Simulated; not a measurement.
# W2NO2 MXene bilayer (AB) in a perpendicular field, part 3 of 4

Aim: how the W2NO2 MXene bilayer (AB) screens a field along its normal, and what the field does to its bands. A positive field points along +c.

Plane-wave DFT, PBE-D3(BJ), built-in PAW.

So far. Step 7 (Atoms held, field -0.2 V/Å): The dipole is -0.118 e·Å. Step 8 (Single point, field 0.35 V/Å): The dipole is 0.206 e·Å.

## (9) Response, atoms held

This step: plane-wave DFT, PBE-D3(BJ), built-in PAW; response to a field along the normal, atoms held.

The dipoles give the slope, and the difference of two potentials shows where the field is screened.

This step gave:

```yaml
equivalent_conductor_thickness_p_eps_0ae: 12.21 Å
distance_between_the_outer_atoms: 11.25 Å
```

The dipole of the cell by applied field:

```tsv
applied field (V/Å)	dipole of the cell (e·Å)
-0.200	-0.118
-0.100	-0.0588
0.000	0
0.100	0.0588
0.200	0.118
0.350	0.206
```

Local field over the applied field, running mean. From the potentials at -0.1 and 0.1 V/Å; running mean over 2.5 Å. The local field over applied field by z:

```tsv
z (Å)	local field over applied field
4.5	1.000
5.0	0.999
5.5	0.998
6.0	0.993
6.5	0.975
7.0	0.925
7.5	0.820
8.0	0.672
8.5	0.499
9.0	0.329
9.5	0.184
10.0	0.0892
10.5	0.0357
11.0	0.0142
11.5	-2.9e-4
12.0	-0.00618
12.5	-0.00470
13.0	3.9e-4
13.5	0.00354
14.0	0.00740
14.5	0.00936
15.0	0.00864
15.5	0.00570
16.0	0.00179
16.5	-0.00178
17.0	-0.00658
17.5	-0.00381
18.0	0.00531
18.5	0.0234
19.0	0.0569
19.5	0.130
20.0	0.251
20.5	0.412
21.0	0.585
21.5	0.750
22.0	0.879
22.5	0.956
23.0	0.986
23.5	0.996
24.0	0.999
24.5	1.000
25.0	1.000
```

The induced electron density oscillates, so the rows of the table below give means over windows of 1 Å about each position, cut where the curve ends. Its maxima inside the range that stand out by 2 % of the span (Å: e/Å³ per V/Å): 8.3: 0.00357, 9.2: 0.00231, 10.1: 8.5e-4, 11.0: 5.1e-4, 12.1: 2.3e-4, 16.7: 1.3e-4, 17.7: 3.4e-4, 18.9: -1.2e-4, 19.6: 9.5e-5, 20.3: -0.00179. Its minima: 8.9: 0.00179, 9.7: -9.5e-5, 10.4: 1.2e-4, 11.7: -3.4e-4, 12.6: -1.3e-4, 17.1: -2.3e-4, 18.3: -5.1e-4, 19.2: -8.5e-4, 20.0: -0.00231, 20.9: -0.00357.

Electrons, planar mean, per unit field. The induced electron density by z; means over each step:

```tsv
z (Å)	induced electron density (e/Å³ per V/Å)
5	2.6e-6
6	3.7e-5
7	4.2e-4
8	0.00249
9	0.00207
10	3.6e-4
11	2.5e-4
12	-5.1e-5
13	-6.8e-5
14	-4.9e-5
15	2.9e-5
16	6.5e-5
17	-7.4e-7
18	-1.1e-4
19	-3.9e-4
20	-0.00142
21	-0.00284
22	-7.2e-4
23	-6.9e-5
24	-5.1e-6
25	-4.7e-7
```

By hand: between -0.1 and 0.1 V/Å the dipole changes by 0.1175 e·Å, a slope of 0.5876 e·Å²/V. A perfect conductor of thickness t has p = ε₀AEt, so t = 180.95 × 0.5876 / 8.708 = 12.21 Å (e/ε₀ = 180.95 V·Å, A in Å²).

The induced dipole is that of a conductor 12.21 Å thick.

## (10) Relaxing in the field, field 0.1 V/Å

This step: plane-wave DFT, PBE-D3(BJ), built-in PAW.

Now the atoms may follow the field. A weak field makes forces of meV/Å to tens of meV/Å, so the force tolerance is set well below the usual one.

Contents of input.yaml:

```yaml
crystal:
  lattice:
    - [3.1708921078, 0.0, 0.0]
    - [-1.5854460539, 2.746073118, 0.0]
    - [0.0, 0.0, 29.2520414274]
  atoms:
    - { symbol: O, position: [0.3333333333, 0.6666666667, 0.3076708346] }
    - { symbol: W, position: [0.6666666667, 0.3333333333, 0.3434258279] }
    - { symbol: "N", position: [0.0, 0.0, 0.3787918033] }
    - { symbol: W, position: [0.3333333333, 0.6666666667, 0.4142089463] }
    - { symbol: O, position: [0.6666666667, 0.3333333333, 0.4497752705] }
    - { symbol: O, position: [0.6666666667, 0.3333333333, 0.5502247295] }
    - { symbol: W, position: [0.0, 0.0, 0.5857910537] }
    - { symbol: "N", position: [0.3333333333, 0.6666666667, 0.6212081967] }
    - { symbol: W, position: [0.6666666667, 0.3333333333, 0.6565741721] }
    - { symbol: O, position: [0.0, 0.0, 0.6923291654] }
kpoints:
  mp_grid: { grid: [12, 12, 1] }
hamiltonian:
  xc: pbe
  dispersion: d3bj
scf:
  occupations: { method: fermi_dirac, width: 0.05 }
  convergence: { dr2_threshold: 1.0e-10 }
efield:
  axis: 3
  dipole_correction: true
  ramp_position: 0.9439
  ramp_width: 0.1121
  amplitude: 0.1
relax:
  f_tol: 0.001
  max_steps: 60
output:
  write_potential: true
  write_density: true
  volumetric_format: npy
```

Command:

```sh
> dft run input.yaml --threads 4 --pin off --max-ram 12288MiB --backend cpu --events-out ev --progress --plain --runs-dir out
```

Numbers of over 12 decimals in the logs are rounded to 6 here.

Output:

```text
[...]
Crystal: 10 atoms, lattice volume = 254.712 Å³
Basis set: ecut = 420 eV, 4957 PW (Γ), exchange–correlation on 48×48×400 points (8 copies of the dense FFT grid, shifted against one another)
Bands: 55, of which v1, the nominal top of the filled ones, is band 45 counted from 1 (44 counted from 0)
Symmetry: 6 space group operations
k-points: 19 of 144 (time reversal used)
[...]
SCF iter   1: F=—  HF=-44588.029157 eV  |F-HF|=—  |Δ(HF+E_count)|=         —  Δρ=1.13e-1  dr2=3.62e1  ethr=3.10e-3  p=0.062 e·Å  D=4.41e-2 V/Å  ΔV_dip=-1.29 eV  dr2_dipole=3.48e-4  V_vac-E_F(+/−)=6.75/5.51 eV  ⟨swp⟩=8.6  Hψ=5277  notcnv=0  defer=9
[...]
SCF iter  13: F=-44578.628820 eV  HF=-44578.628820 eV  |F-HF|=8.73e-11  |Δ(HF+E_count)|=  1.60e-10  Δρ=3.23e-8  dr2=2.51e-12  ethr=1.00e-12  p=0.059 e·Å  D=4.18e-2 V/Å  ΔV_dip=-1.22 eV  dr2_dipole=2.45e-16  V_vac-E_F(+/−)=6.14/4.84 eV  ⟨swp⟩=9.0  Hψ=6195  notcnv=0
SCF 1 converged in 13 iterations: F = -44578.628820 eV  dr2 = 2.51e-12
[...]
relax step   1: F+E_penalty+E_count = -44578.62882045 eV  Δ(F+E_penalty+E_count) = +0.000e0 eV  max|allowed force component| = 4.019e-2 eV/Å  Δτ_max = 0.0000 Å  (13 SCF iters, accepted)
[...]
SCF iter   9: F=-44578.628878 eV  HF=-44578.628878 eV  |F-HF|=8.00e-11  |Δ(HF+E_count)|=  5.82e-11  Δρ=3.88e-8  dr2=1.03e-11  ethr=1.00e-12  p=0.060 e·Å  D=4.27e-2 V/Å  ΔV_dip=-1.25 eV  dr2_dipole=3.66e-12  V_vac-E_F(+/−)=6.13/4.85 eV  ⟨swp⟩=9.1  Hψ=6705  notcnv=0
SCF 2 converged in 9 iterations: F = -44578.628878 eV  dr2 = 1.03e-11
relax step   2: F+E_penalty+E_count = -44578.62887760 eV  Δ(F+E_penalty+E_count) = -5.716e-5 eV  max|allowed force component| = 1.175e-2 eV/Å  Δτ_max = 0.0025 Å  (9 SCF iters, accepted)
SCF iter   1: F=—  HF=-44578.629409 eV  |F-HF|=—  |Δ(HF+E_count)|=         —  Δρ=1.29e-4  dr2=1.03e-3  ethr=4.13e-6  p=0.060 e·Å  D=4.27e-2 V/Å  ΔV_dip=-1.25 eV  dr2_dipole=4.16e-4  V_vac-E_F(+/−)=6.13/4.85 eV  ⟨swp⟩=1.0  Hψ=1368  notcnv=0  defer=45
[...]
SCF iter   8: F=-44578.628884 eV  HF=-44578.628884 eV  |F-HF|=7.28e-11  |Δ(HF+E_count)|=  5.60e-10  Δρ=4.77e-8  dr2=1.42e-11  ethr=1.00e-12  p=0.060 e·Å  D=4.26e-2 V/Å  ΔV_dip=-1.25 eV  dr2_dipole=2.00e-13  V_vac-E_F(+/−)=6.13/4.85 eV  ⟨swp⟩=9.1  Hψ=6852  notcnv=0
SCF 3 converged in 8 iterations: F = -44578.628884 eV  dr2 = 1.42e-11
relax step   3: F+E_penalty+E_count = -44578.62888378 eV  Δ(F+E_penalty+E_count) = -6.179e-6 eV  max|allowed force component| = 5.837e-3 eV/Å  Δτ_max = 0.0008 Å  (8 SCF iters, accepted)
[...]
relax step   4: F+E_penalty+E_count = -44578.62888539 eV  Δ(F+E_penalty+E_count) = -1.610e-6 eV  max|allowed force component| = 4.037e-3 eV/Å  Δτ_max = 0.0002 Å  (6 SCF iters, accepted)
SCF iter   1: F=—  HF=-44578.629402 eV  |F-HF|=—  |Δ(HF+E_count)|=         —  Δρ=2.86e-5  dr2=1.70e-5  ethr=1.17e-7  p=0.060 e·Å  D=4.26e-2 V/Å  ΔV_dip=-1.25 eV  dr2_dipole=8.62e-6  V_vac-E_F(+/−)=6.13/4.85 eV  ⟨swp⟩=1.4  Hψ=1409  notcnv=0  defer=45
[...]
SCF iter   6: F=-44578.628887 eV  HF=-44578.628887 eV  |F-HF|=2.26e-10  |Δ(HF+E_count)|=  4.22e-10  Δρ=1.09e-7  dr2=5.79e-11  ethr=1.00e-12  p=0.060 e·Å  D=4.27e-2 V/Å  ΔV_dip=-1.25 eV  dr2_dipole=1.54e-11  V_vac-E_F(+/−)=6.13/4.85 eV  ⟨swp⟩=7.9  Hψ=7342  notcnv=0
SCF 5 converged in 6 iterations: F = -44578.628887 eV  dr2 = 5.79e-11
relax step   5: F+E_penalty+E_count = -44578.62888683 eV  Δ(F+E_penalty+E_count) = -1.438e-6 eV  max|allowed force component| = 3.252e-4 eV/Å  Δτ_max = 0.0003 Å  (6 SCF iters, accepted)
[...]
the band table was solved once a step of the walk had ended and its energy, with any forces and stress, was formed, with the checks that follow a solve (6091 applications of the Hamiltonian). They found nothing against the state; the energy, forces and stress were not computed again (output.eigenvalues in the input reference)
[...]
SCF converged after 6 iterations
Free energy (F): -44578.628887 eV
[...]
Internal energy: -44578.580052 eV  (E = F + TS)
E sigma→0 (E₀):  -44578.604470 eV
Entropy (-TS):   -0.048835 eV (-4.883 meV/atom)
Fermi energy:    4.143427 eV
Dipole field:    D = 0.042683 V/Å  (p = 0.060082 e·Å, saw-weighted, corrected)
Work function:   not extracted (applied field tilts the vacuum); planar V_es + V_field profile in the machine report
[...]
--- Forces (eV/Å), atoms counted from 1 ---
  atom   1  O      0.00000000    -0.00000000    -0.00009794
  atom   2  W     -0.00000000    -0.00000000     0.00032585
  atom   3  N      0.00000000    -0.00000000    -0.00006830
  atom   4  W     -0.00000000     0.00000000    -0.00016275
  atom   5  O      0.00000000     0.00000000    -0.00002845
  atom   6  O      0.00000000    -0.00000000     0.00017245
  atom   7  W      0.00000000    -0.00000000    -0.00001139
  atom   8  N      0.00000000     0.00000000    -0.00005246
  atom   9  W      0.00000000     0.00000000     0.00010433
  atom  10  O      0.00000000     0.00000000    -0.00017484
  max |Σ_I F_I| component: 6.49e-6 eV/Å
--- Band table (eV; the first three rows and the last of 19) ---
  k-point 0: bands = [... 41 lower, 1.3609, 1.3665, 1.3665, 3.3876, 3.4045, 5.2496, 5.2496, 5.2540, ... 6 higher]
  k-point 1: bands = [... 41 lower, 1.7600, 1.8209, 1.8310, 3.3571, 3.3690, 5.3269, 5.3324, 5.3774, ... 6 higher]
  k-point 2: bands = [... 41 lower, 1.9720, 2.4697, 2.4815, 3.5286, 3.5548, 5.5320, 5.5527, 5.6081, ... 6 higher]
  k-point 18: bands = [... 41 lower, 3.1114, 3.1213, 3.2027, 3.2740, 3.2772, 5.9809, 5.9944, 6.0044, ... 6 higher]
--- Relaxed structure (5 steps of the walk, 5 accepted, 0 SCFs on fresh bases) ---
  F+E_penalty+E_count = -44578.62888683 eV   max|allowed force component| = 3.252e-4 eV/Å
  atoms:
    - { symbol: O, position: [0.333333, 0.666667, 0.307606] }
    - { symbol: W, position: [0.666667, 0.333333, 0.343430] }
    - { symbol: N, position: [-1.7771503314717126e-17, -2.2220330331622086e-17, 0.378752] }
    - { symbol: W, position: [0.333333, 0.666667, 0.414190] }
    - { symbol: O, position: [0.666667, 0.333333, 0.449743] }
    - { symbol: O, position: [0.666667, 0.333333, 0.550249] }
    - { symbol: W, position: [-1.7755930188135043e-17, -2.2189184078457912e-17, 0.585830] }
    - { symbol: N, position: [0.333333, 0.666667, 0.621234] }
    - { symbol: W, position: [0.666667, 0.333333, 0.656639] }
    - { symbol: O, position: [-1.7763833074607348e-17, -2.2204989851402527e-17, 0.692328] }
```

Wall time 58 s (4 threads of Arm Neoverse N1, shared host); peak memory 0.69 GiB; 3.8 min of CPU time.

No atom moved by 0.005 Å in the relaxation.

Numbers from this step:

```yaml
energy_at_zero_smearing: -44578.6045 eV
dipole_along_the_normal: 0.06008 e·Å
```

The relaxation took 5 steps and lowered the energy by 6.6e-5 eV; the largest force on the free atoms ends at 3.2e-4 eV/Å.

The dipole is 0.0601 e·Å.

## (11) Relaxing in the field, field -0.1 V/Å

The opposite sign, again from the field-free geometry; the difference of the two cancels what relaxes without a field.

Edit input.yaml of step 10 so:

```diff
@@ -29,3 +29,3 @@
   ramp_width: 0.1121
-  amplitude: 0.1
+  amplitude: -0.1
 relax:
```

Output:

```text
[...]
Crystal: 10 atoms, lattice volume = 254.712 Å³
Basis set: ecut = 420 eV, 4957 PW (Γ), exchange–correlation on 48×48×400 points (8 copies of the dense FFT grid, shifted against one another)
Bands: 55, of which v1, the nominal top of the filled ones, is band 45 counted from 1 (44 counted from 0)
Symmetry: 6 space group operations
k-points: 19 of 144 (time reversal used)
[...]
- { symbol: W, position: [0.666667, 0.333333, 0.343361] }
[...]
- { symbol: W, position: [0.333333, 0.666667, 0.414170] }
    - { symbol: O, position: [0.666667, 0.333333, 0.449751] }
    - { symbol: O, position: [0.666667, 0.333333, 0.550257] }
[...]
- { symbol: N, position: [0.333333, 0.666667, 0.621248] }
    - { symbol: W, position: [0.666667, 0.333333, 0.656570] }
    - { symbol: O, position: [-1.7750852604841512e-17, -2.217902891187085e-17, 0.692394] }
[key lines of the parts left out:]
SCF converged after 6 iterations
Free energy (F): -44578.628887 eV
Fermi energy:    4.143259 eV
Dipole field:    D = -0.042684 V/Å  (p = -0.060083 e·Å, saw-weighted, corrected)
```

It took 59 s on 4 threads; peak memory 0.69 GiB; 3.8 min of CPU time.

Hardly anything moved in the relaxation; the energy changed by under 0.2 meV an atom.

Numbers from this step:

```yaml
dipole_along_the_normal: -0.06008 e·Å
```

The relaxation took 5 steps and lowered the energy by 6.6e-5 eV; the largest force on the free atoms ends at 3.2e-4 eV/Å.

The dipole is -0.0601 e·Å.

## (12) Response, atoms relaxed

This step: plane-wave DFT, PBE-D3(BJ), built-in PAW; response to a field along the normal, atoms relaxed.

The same analysis on the two relaxed runs holds the ionic part too; their mesh is coarser, so small differences from the held value can come from that.

Numbers from this step:

* equivalent conductor thickness p/(ε₀AE): 12.49 Å

Dipole of the cell against applied field:

```tsv
applied field (V/Å)	dipole of the cell (e·Å)
-0.1000	-0.0601
0.1000	0.0601
```

The local field over applied field oscillates, so the rows of the table below give means over windows of 1 Å about each position, cut where the curve ends. Its maxima inside the range that stand out by 2 % of the span (Å: value): 12.0: 0.0782, 14.0: 0.0452, 17.3: 0.0782. Its minima: 10.7: -0.124, 12.9: -0.0332, 16.4: -0.0332, 18.6: -0.124.

Local field over the applied field, running mean. From the potentials at -0.1 and 0.1 V/Å; running mean over 2.5 Å. The local field over applied field by z; means over each step:

z (Å), local field over applied field and a bar from the least value:
```
        5      0.999 ##############################
        6      0.990 ##############################
        7      0.893 ###########################
        8      0.724 ######################
        9      0.253 #########
       10      0.032 ###
       11     -0.075 
       12      0.044 ###
       13     -0.017 ##
       14      0.034 ###
       15      0.035 ###
       16     -0.005 ##
       17      0.031 ###
       18     -0.039 #
       19     -0.011 ##
       20      0.154 ######
       21      0.642 ####################
       22      0.848 ##########################
       23      0.981 #############################
       24      0.999 ##############################
       25      1.000 ##############################
```

Electrons, planar mean, per unit field. Table of induced electron density by z:

```tsv
z (Å)	induced electron density (e/Å³ per V/Å)
5.0	1.7e-6
5.5	7.2e-6
6.0	2.8e-5
6.5	1.0e-4
7.0	3.5e-4
7.5	0.00120
8.0	0.00399
8.5	0.0127
9.0	-0.00221
9.5	-0.0269
10.0	-0.00244
10.5	0.0173
11.0	0.00572
11.5	-0.00476
12.0	-9.0e-4
12.5	0.00501
13.0	0.00303
13.5	-0.00129
14.0	-4.1e-4
14.5	-4.1e-5
15.0	1.6e-4
15.5	9.4e-4
16.0	-7.2e-5
16.5	-0.00601
17.0	-0.00180
17.5	0.00454
18.0	3.6e-4
18.5	-0.0142
19.0	-0.00773
19.5	0.0155
20.0	0.0191
20.5	-0.0109
21.0	-0.00741
21.5	-0.00217
22.0	-6.6e-4
22.5	-1.9e-4
23.0	-5.5e-5
23.5	-1.5e-5
24.0	-3.2e-6
24.5	-9.8e-7
```

The induced dipole is that of a conductor 12.49 Å thick.

(Continued in part 4 of 4.)

[Logs are printed without paths, hosts, clocks, repeated set-up lines and the standing remarks that a program may print on its own settings, such as how far it seeks lower states.]

[Hosts, paths, dates, database ids (printed as entryN), source tags and the programs' standing remarks are cut or masked in the printed files.]

[Maps of the electrostatic potential energy from the program leave out the sawtooth potential of an applied field or a dipole correction, so their vacuum need not be flat; planar profiles and work functions include it.]
